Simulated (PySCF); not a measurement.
Precursor series Cd OCH3-Br. Gas-phase values, no solvent. One relaxed conformer stands for each flexible species; it need not be the lowest.

These are TPSSh-D3(BJ)/def2-TZVP // r2SCAN-D4/def2-SVP (PySCF) values and carry that method's errors. 

```tsv
species	coordination number	charge on the central atom (Mulliken) (e)	LUMO (eV)
0 of 2 OCH3 replaced by Br ([Cd(OCH3)2])	2	0.83	-1.84
1 of 2 OCH3 replaced by Br ([Cd(OCH3)(Br)])	2	0.78	-2.27
2 of 2 OCH3 replaced by Br ([Cd(Br)2])	2	0.73	-2.68
```
